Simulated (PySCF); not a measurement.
Gas-phase reaction: InF + 2 H2 = InH3 + HF

Computed with PySCF and rigid-rotor harmonic-oscillator thermochemistry at 1 bar. † marks an energy on the PBE0/def2-TZVP geometry and frequencies; other levels use their own. CCSD(T) freezes the core. All species are closed-shell singlets. B3LYP is the form with VWN-RPA correlation. In: scalar-relativistic def2 core potential, no spin-orbit coupling. InH3: computed as isolated molecules; such fragments, hydroxides, amides, oligomers or adducts are transient or little studied in the gas. CCSD(T) isn't extrapolated to the basis-set limit.

```tsv
level	ΔH°(298 K), kJ
B3LYP/def2-TZVP†	170
CCSD(T)/def2-SVP†	128
M06-2X/def2-TZVP†	…
PBE/def2-TZVP†	…
PBE0/def2-TZVP	…
LDA/def2-TZVP†	111
```

Problem. What belongs in the gaps?

Solution. 
- M06-2X/def2-TZVP†, ΔH°(298 K), kJ: 162
- PBE/def2-TZVP†, ΔH°(298 K), kJ: 159
- PBE0/def2-TZVP, ΔH°(298 K), kJ: 133
